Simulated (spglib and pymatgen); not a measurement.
# LaNdN$_{2}$: one structure

This cell was written in a non-standard basis with a shifted origin.

```xyz
8
Lattice="0.0615 3.1023 5.6086 3.5347 0.9233 -0.5494 -1.8564 -0.1137 -12.1339" Properties=species:S:1:pos:R:3 pbc="T T T"
La     2.3956     3.2123     2.3888
La    -0.2999     2.6938    -3.4034
N      0.1153     0.3910    -4.6016
N      1.9188     2.4129    -2.0216
N      0.9545     0.7957   -10.9433
N     -0.7767     1.8944    -7.8139
Nd     1.4367     1.6043    -6.4825
Nd     0.5975     1.1995    -0.1408
```

Question: What is the symmetry of this crystal? Give space group, standard cell and sites.

Answer: Trigonal, point group -3m, Pearson symbol hR4; the primitive cell holds 4 atoms. Sites, in one of the equivalent choices of origin:

Space group R-3m, hexagonal axes (No. 166); a = 3.6943 Å, b = 3.6943 Å, c = 18.1334 Å, α = 90.00°, β = 90.00°, γ = 120.00°

| atom | site | symmetry | x | y | z |
|---|---|---|---|---|---|
| La | 3b | -3m | 0.0000 | 0.0000 | 0.5000 |
| Nd | 3a | -3m | 0.0000 | 0.0000 | 0.0000 |
| N | 6c | 3m | 0.0000 | 0.0000 | 0.2514 |

The structure is the DFT-relaxed one (GGA, GGA+U or r2SCAN) of Materials Project entry mp-1222795. By spglib and pymatgen, symprec 0.01 Å.
